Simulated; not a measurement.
Output of an unnamed-code run (abridged):

```
WARN dft: RAYON_NUM_THREADS=1 ignored (pool sized by the plan → 1); use --threads N
Pseudopotentials: kind: paw
Pseudopotential: Cs, paw, valence charge 9
Pseudopotential: I, paw, valence charge 17
Crystal: 2 atoms, lattice volume = 117.325 Å³
Basis set: ecut = 420.4159175005146 eV, 2277 PW (Γ), exchange–correlation on 80×80×80 points (8 copies of the dense FFT grid, shifted against one another)
Bands: 17, of which v1, the nominal top of the filled ones, is band 13 counted from 1 (12 counted from 0)
Symmetry: 8 space group operations
Space group: I4mm (ITA 107), of the structure as read, at distance tolerance 4.9e-5 Å
k-points: 30 of 216 (time reversal used)
PAW frozen core: Cs, regenerated for the run's functional, and the local potential with it
PAW frozen core: I, regenerated for the run's functional, and the local potential with it
Initial density: superposition of atomic densities (neutral atoms: chi_scale 0, normalization atom), corrected by the library's trained network
Initial wavefunctions: pseudopotential atomic-orbital guess
Eigensolver: davidson
Functional: x = pbesol(κ = 0.804, μ = 0.12345679012345678), c = pbesol(β = 0.046)
SCF iter   1: F=—  HF=-13021.154043 eV  |F-HF|=—  |Δ(HF+E_count)|=         —  Δρ=1.34e-3  dr2=1.70e-3  ethr=1.77e-3  ⟨swp⟩=5.7  Hψ=2359  notcnv=0  defer=55
all-band conjugate gradients solve this SCF's bands
preconditioner: auto → none
SCF iter   2: F=—  HF=-13021.154253 eV  |F-HF|=—  |Δ(HF+E_count)|=   2.10e-4  Δρ=6.44e-4  dr2=2.44e-4  ethr=6.55e-6  ⟨swp⟩=3.4  Hψ=1295  notcnv=0  defer=58
SCF iter   3: F=—  HF=-13021.154459 eV  |F-HF|=—  |Δ(HF+E_count)|=   2.06e-4  Δρ=1.94e-4  dr2=3.23e-5  ethr=9.39e-7  ⟨swp⟩=2.1  Hψ=665  notcnv=0  defer=58
SCF iter   4: F=—  HF=-13021.154492 eV  |F-HF|=—  |Δ(HF+E_count)|=   3.27e-5  Δρ=1.17e-5  dr2=1.78e-7  ethr=1.24e-7  ⟨swp⟩=2.0  Hψ=775  notcnv=0  defer=59
iter 5 did not close the SCF: its close was put off for the readings that it lacked (scf_convergence_deferred on its scf_iter line)
SCF iter   5: F=-13021.154492 eV  HF=-13021.154492 eV  |F-HF|=3.94e-8  |Δ(HF+E_count)|=   4.14e-7  Δρ=5.08e-6  dr2=4.02e-8  ethr=6.85e-10  ⟨swp⟩=2.1  Hψ=902  notcnv=0  defer=59
SCF iter   6: F=-13021.154492 eV  HF=-13021.154492 eV  |F-HF|=1.39e-8  |Δ(HF+E_count)|=   4.95e-8  Δρ=1.60e-6  dr2=3.80e-9  ethr=1.55e-10  ⟨swp⟩=8.4  Hψ=3117  notcnv=0
SCF 1 converged in 6 iterations: F = -13021.154492 eV  dr2 = 3.80e-9
SCF converged after 6 iterations
Free energy (F): -13021.154492 eV
Harris-Foulkes:  -13021.154492 eV  (|F-HF|=1.39e-8)
Internal energy: -13021.154492 eV  (E = F + TS)
E sigma→0 (E₀):  -13021.154492 eV
Fermi energy:    1.783674 eV
--- Per-component energies (eV) ---
  E_band       = -481.222523
  E_kinetic    = 331.632893
  E_local      = -2728.899338  (includes V_loc(G=0)·N_el)
  E_nonlocal   = -57.052954
  E_hartree    = 1333.968571
  E_xc         = -299.941308
  E_vxc        = -254.648667  (∫ρ·V_xc dr)
  E_paw        = -9720.883216  (= ΣΔE_a)
  E_vpaw       = -440.193588  (= ΣTr[D̂ρ^β])
  E_aug_tail   = 0.000001  (compensation charges beyond the density's cutoff)
  E_ewald      = -1880.535443
  E_core_change = 0.556302  (= ΣΔE_core)
  E_smearing   = -0.000000  (= −TS)
  E_closure    = -0.000000  (closes the sum)
  Σ components = -13021.154492   (vs F -13021.154492, Δ=0.00e0)
--- Forces (eV/Å), atoms counted from 1 ---
  atom   1  Cs    -0.00000000     0.00000000    -0.03450850
  atom   2  I      0.00000000     0.00000000     0.03457205
  max |Σ_I F_I| component: 6.35e-5 eV/Å
--- Stress (GPa, compression-positive) ---
       -0.451691       0.000000       0.000000
        0.000000      -0.451691       0.000000
        0.000000       0.000000      -0.430038
  P = ⅓ Tr σ = -0.4445 GPa (-4.445 kbar)
  The stress holds the Pulay correction. Without it, at fixed plane waves, as pw.x and ABINIT print it: P = -0.4517 GPa
--- Band table (eV; the first three rows and the last of 30) ---
  k-point 0: bands = ["-40.7294", "-40.7293", "-40.7277", "-40.7276", "-40.7276", "-18.1210", "-8.4492", "-4.8997", "-4.8993", "-4.8993", "1.7834", "1.7834", "1.7837", "5.5980", "7.4118", "7.4126", "7.4126"]
  k-point 1: bands = ["-40.7294", "-40.7293", "-40.7277", "-40.7276", "-40.7276", "-18.1189", "-8.4595", "-4.9009", "-4.9001", "-4.8882", "1.5373", "1.6911", "1.6916", "6.1368", "7.3726", "7.6691", "7.6694"]
  k-point 2: bands = ["-40.7294", "-40.7293", "-40.7277", "-40.7276", "-40.7276", "-18.1149", "-8.4800", "-4.9024", "-4.9018", "-4.8671", "1.1444", "1.5212", "1.5217", "7.1404", "7.6794", "8.3905", "8.3906"]
  k-point 29: bands = ["-40.7294", "-40.7293", "-40.7277", "-40.7276", "-40.7276", "-18.1105", "-8.4179", "-5.0723", "-4.9689", "-4.9689", "1.4895", "1.6877", "1.6877", "6.1907", "7.6145", "8.7619", "9.1042"]
```

The structure:

```
CELL_PARAMETERS angstrom
      0.00000     3.88556     3.88556
      3.88556     0.00000     3.88556
      3.88556     3.88556     0.00000
ATOMIC_POSITIONS crystal
  Cs 0.00643 0.00643 0.99357
  I  0.50000 0.50000 0.50000
```

Task: Reconstruct the input of this run.

Result: Other spellings and defaults could give the same log, and not every line can be read from it. The input that was run (DFT, PBEsol, plane waves, default PAW files made with PBE):

Input for the unnamed code:
```yaml
# CsI
crystal:
  lattice:
    - [0.00000000, 3.88555500, 3.88555500]
    - [3.88555500, 0.00000000, 3.88555500]
    - [3.88555500, 3.88555500, 0.00000000]
  atoms:
    - { symbol: Cs, position: [0.00643400, 0.00643400, -0.00643400] }
    - { symbol: I, position: [0.50000000, 0.50000000, 0.50000000] }
basis:
  ecutwfc: 30.9 Ry
kpoints:
  mp_grid:
    grid: [6, 6, 6]
hamiltonian:
  xc: pbesol
  pseudopotentials:
    kind: paw
scf:
  occupations:
    method: fixed
output:
  forces: true
  eigenvalues: true
  stress: true
```

The starting cell comes from a database of computed structures (which also holds hypothetical and non-ambient phases and stackings), without a prior relaxation at this level. Its lattice was rescaled by up to half a per cent. One atom was moved a little off its site on purpose. Spin-orbit coupling is off. The unnamed code's pressure includes its estimate of the finite-basis (Pulay) stress.

The unnamed code is a first-principles code.
